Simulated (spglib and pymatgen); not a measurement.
Space group P2₁/c (No. 14); a = 6.7520 Å, b = 7.8113 Å, c = 9.9544 Å, α = 90.00°, β = 131.32°, γ = 90.00°

| atom | site | symmetry | x | y | z |
|---|---|---|---|---|---|
| Zn | 2d | -1 | 0.5000 | 0.0000 | 0.5000 |
| Fe | 4e | 1 | 0.0338 | 0.3628 | 0.2636 |
| H | 4e | 1 | 0.1070 | 0.1187 | 0.4525 |
| As | 4e | 1 | 0.6091 | 0.3743 | 0.3673 |
| O | 4e | 1 | 0.7064 | 0.3814 | 0.2450 |
| O | 4e | 1 | 0.2707 | 0.3659 | 0.2126 |
| O | 4e | 1 | 0.2825 | 0.0547 | 0.0057 |
| O | 4e | 1 | 0.2723 | 0.6904 | 0.0047 |
| O | 4e | 1 | 0.1140 | 0.1152 | 0.3568 |

Question: List all atoms of the conventional cell.

Answer: 34 atoms, in fractional coordinates:

```
atom       x       y       z
----  ------  ------  ------
Zn    0.5000  0.0000  0.5000
Zn    0.5000  0.5000  0.0000
Fe    0.0338  0.1372  0.7636
Fe    0.0338  0.3628  0.2636
Fe    0.9662  0.6372  0.7364
Fe    0.9662  0.8628  0.2364
H     0.1070  0.1187  0.4525
H     0.1070  0.3813  0.9525
H     0.8930  0.6187  0.0475
H     0.8930  0.8813  0.5475
As    0.3909  0.6257  0.6327
As    0.3909  0.8743  0.1327
As    0.6091  0.1257  0.8673
As    0.6091  0.3743  0.3673
O     0.2936  0.6186  0.7550
O     0.2936  0.8814  0.2550
O     0.7064  0.1186  0.7450
O     0.7064  0.3814  0.2450
O     0.2707  0.1341  0.7126
O     0.2707  0.3659  0.2126
O     0.7293  0.6341  0.7874
O     0.7293  0.8659  0.2874
O     0.2825  0.0547  0.0057
O     0.2825  0.4453  0.5057
O     0.7175  0.5547  0.4943
O     0.7175  0.9453  0.9943
O     0.2723  0.6904  0.0047
O     0.2723  0.8096  0.5047
O     0.7277  0.1904  0.4953
O     0.7277  0.3096  0.9953
O     0.1140  0.1152  0.3568
O     0.1140  0.3848  0.8568
O     0.8860  0.6152  0.1432
O     0.8860  0.8848  0.6432
```

Structure: Materials Project mp-766713, relaxed with DFT. Worked out with spglib and pymatgen to 0.01 Å.
